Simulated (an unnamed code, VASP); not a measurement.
# OsF3 in two plane-wave programs, part 2 of 2

Aim: how closely do two programs agree when they are given the same cell, functional and k mesh? Of the first pair: The structure shown is the start of the unnamed-code relaxation below; VASP solves that cell, so the two are compared at the walk's first step.

VASP 6.6.1 and the unnamed code.

So far: The starting structure; the unnamed code: relaxation, LDA; VASP: single point, LDA, start cell, pair 1.

### Step 4. Differences

Known differences besides the potentials themselves: the two LDA forms differ slightly; the unnamed code cuts the interaction across the vacuum, VASP repeats the sheet with a dipole correction (LDIPOL); the data sets hold 74 valence electrons in the unnamed code (on its default PAW (the set named soft_2) files) and 58 in VASP; the cutoff is 420 eV in the unnamed code and 520 eV in VASP; VASP's log shows a relativistic correction to its local exchange, the unnamed code's none. Total energies have different zeros and are not compared.

Forces (eV/Å; atoms numbered as in POSCAR):

| atom | unnamed code x, y, z | VASP x, y, z |
| --- | --- | --- |
| Os1 | 0.000, 0.000, 0.000 | 0.000, 0.000, 0.000 |
| Os2 | 0.000, 0.000, 0.000 | 0.000, 0.000, 0.000 |
| F3 | -0.258, 0.000, -0.267 | -0.377, 0.000, -0.082 |
| F4 | 0.129, -0.224, -0.267 | 0.189, -0.327, -0.082 |
| F5 | 0.129, 0.224, -0.267 | 0.189, 0.327, -0.082 |
| F6 | 0.258, 0.000, 0.267 | 0.377, 0.000, 0.082 |
| F7 | -0.129, 0.224, 0.267 | -0.189, 0.327, 0.082 |
| F8 | -0.129, -0.224, 0.267 | -0.189, -0.327, 0.082 |

The forces differ by 110 meV/Å r.m.s., which is 57.0 % of the r.m.s. force of 0.193 eV/Å (both taken over all components). Where the cell holds vacuum, a pressure given here is an average over it and none of the material.

### Step 5. The unnamed code: relaxation, LDA

This run makes the geometry at which the two programs are then compared.

The structure compared here is the end of the unnamed-code relaxation.

This is the run of step 2 again, met here at its other cell.

### Step 6. VASP: single point, LDA, relaxed cell, pair 2

The same cell, functional (in two slightly different forms), mesh and smearing now go to VASP, with its own data sets.

INCAR reads:

```
SYSTEM = OsF3
PREC = Accurate
ENCUT = 520
EDIFF = 1E-06
NELM = 120
ISMEAR = -1
SIGMA = 0.02
LREAL = .FALSE.
ALGO = Normal
GGA = CA
NBANDS = 37
LASPH = .TRUE.
LORBIT = 11
LWAVE = .FALSE.
LCHARG = .FALSE.
ISIF = 2
LDIPOL = .TRUE.
IDIPOL = 3
DIPOL = 0.5 0.5 0.322
LVHAR = .TRUE.
GGA_COMPAT = .FALSE.
EFERMI = MIDGAP
NELMDL = -8
KPAR = 2
```

POSCAR reads:

```
OsF3
1.0
    4.5996189203      0.0000000000      0.0000000000
   -2.2998094601      3.9833868327      0.0000000000
    0.0000000000      0.0000000000     28.4479999982
Os F
2 6
Direct
    0.3333333333      0.6666666667      0.3220613049
    0.6666666667      0.3333333333      0.3220613049
    0.3504238074      0.0000000000      0.3695532007
    0.0000000000      0.3504238074      0.3695532007
    0.6495761926      0.6495761926      0.3695532007
    0.6495761926      0.0000000000      0.2745694090
    0.0000000000      0.6495761926      0.2745694090
    0.3504238074      0.3504238074      0.2745694090
```

KPOINTS reads:

```
Automatic mesh
0
Gamma
6 6 1
0 0 0
```

Potentials, in the order of the species: Os and F (LDA family, release 64).

Started as:

```
mpirun -np 2 vasp_std
```

Numbers of over 12 decimals in the logs are rounded to 6 here.

The log of the run:

```text
[... set-up lines as in an earlier step ...]
 entering main loop
       N       E                     dE             d eps       ncg     rms          rms(c)
DAV:   1     0.622456837390E+03    0.62246E+03   -0.23354E+04   582   0.120E+03
DAV:   2     0.400739394929E+02   -0.58238E+03   -0.56192E+03   765   0.323E+02
DAV:   3    -0.521710295275E+02   -0.92245E+02   -0.91226E+02   655   0.144E+02
DAV:   4    -0.542160595850E+02   -0.20450E+01   -0.20109E+01   652   0.242E+01
[...]
DAV:  25    -0.480419348082E+02   -0.12952E-05   -0.25685E-08   334   0.714E-04    0.738E-04
DAV:  26    -0.480419358859E+02   -0.10777E-05   -0.13094E-08   339   0.443E-04    0.406E-04
DAV:  27    -0.480419364761E+02   -0.59028E-06   -0.13908E-08   324   0.494E-04
   1 F= -.48041936E+02 E0= -.48041934E+02  d E =-.571155E-05
```

OUTCAR, selected parts (step 6):

```text
  Total        1.4684205      1.4684205      1.7650530      0.0000000      0.0000000     -0.0000000
  in kB        4.5137235      4.5137235      5.4255310      0.0000000      0.0000000     -0.0000000
  external PRESSURE =       4.8176593 kB  Pullay stress =       0.0000000 kB

 POSITION                                       TOTAL-FORCE (eV/Angst)
 -----------------------------------------------------------------------------------
     -0.00000      2.65559      9.16200        -0.000000      0.000000     -0.000000
      2.29981      1.32780      9.16200         0.000000      0.000000     -0.000000
      1.61182      0.00000     10.51305        -0.149768     -0.000000      0.256169
     -0.80591      1.39587     10.51305         0.074884     -0.129703      0.256169
      1.49390      2.58751     10.51305         0.074884      0.129703      0.256169
      2.98780      0.00000      7.81095         0.149768     -0.000000     -0.256169
     -1.49390      2.58751      7.81095        -0.074884      0.129703     -0.256169
      0.80591      1.39587      7.81095        -0.074884     -0.129703     -0.256169
 -----------------------------------------------------------------------------------
    total drift:                                0.000000      0.000000     -0.000587

  FREE ENERGIE OF THE ION-ELECTRON SYSTEM (eV)
  ---------------------------------------------------
  free  energy   TOTEN  =       -48.0419364761 eV

  energy  without entropy=      -48.0419307646  energy(sigma->0) =      -48.04193362

[... 1 part as in an earlier step ...]

[... 2 further parts left out ...]
[key lines of the parts left out:]
E-fermi :  -4.2450
```

### Step 7. Differences

What differs besides the data sets and the points named for the pairs above, as far as they apply: the data sets hold 74 valence electrons in the unnamed code (on its default PAW (the set named soft_2) files) and 58 in VASP. Total energies have different zeros and are not compared.

Compared:

| quantity | unnamed code | VASP | difference |
| --- | --- | --- | --- |
| gap on the k mesh (eV) | 0.397 | 0.377 | +0.020 |

Forces (eV/Å; atoms numbered as in POSCAR):

| atom | unnamed code x, y, z | VASP x, y, z |
| --- | --- | --- |
| Os1 | 0.000, 0.000, 0.000 | 0.000, 0.000, 0.000 |
| Os2 | 0.000, 0.000, 0.000 | 0.000, 0.000, 0.000 |
| F3 | 0.000, 0.000, 0.000 | -0.150, 0.000, 0.256 |
| F4 | 0.000, 0.000, 0.000 | 0.075, -0.130, 0.256 |
| F5 | 0.000, 0.000, 0.000 | 0.075, 0.130, 0.256 |
| F6 | 0.000, 0.000, 0.000 | 0.150, 0.000, -0.256 |
| F7 | 0.000, 0.000, 0.000 | -0.075, 0.130, -0.256 |
| F8 | 0.000, 0.000, 0.000 | -0.075, -0.130, -0.256 |

The forces differ by 149 meV/Å r.m.s., where the r.m.s. force is 0.000 eV/Å in the unnamed code and 0.148 eV/Å in VASP: the atoms lie near their places of rest in the unnamed code, so a percentage would say little (all taken over all components). A gap on the mesh is an upper bound, since the band edges may lie between its points; neither run holds spin-orbit coupling, which can move the band edges of a compound of Os. Where the cell holds vacuum, a pressure given here is an average over it and none of the material.

### Step 8. Summary of results

| Quantity | Value |
| --- | --- |
| r.m.s. force difference (single point, LDA, start cell, pair 1) | 110 meV/Å |
| r.m.s. force difference (single point, LDA, relaxed cell, pair 2) | 149 meV/Å |

**Reading.** The r.m.s. force difference is 149 meV/Å (single point, LDA, relaxed cell, pair 2), beyond the 12 meV/Å picked in this series as the mark of a large difference. The data sets hold unlike numbers of valence electrons (74 in the unnamed code and 58 in VASP), so part of the differences may come from the potentials. What causes the difference of the single point, LDA, start cell, pair 1 pair stays open here. What causes the difference of the single point, LDA, relaxed cell, pair 2 pair stays open here. Such differences can come from data sets, numerical settings and the points named under the comparisons, not from the functional's error against experiment.

[Lines on the potential files, build, host, timing and source positions are cut from VASP's logs without a mark.]

[Logs are printed without paths, hosts, clocks, repeated set-up lines and the standing remarks that a program may print on its own settings, such as how far it seeks lower states.]

[Hosts, paths, dates, database ids (printed as entryN), source tags and the programs' standing remarks are cut or masked in the printed files.]

[VASP runs that did not converge can be left out without a line of their own.]
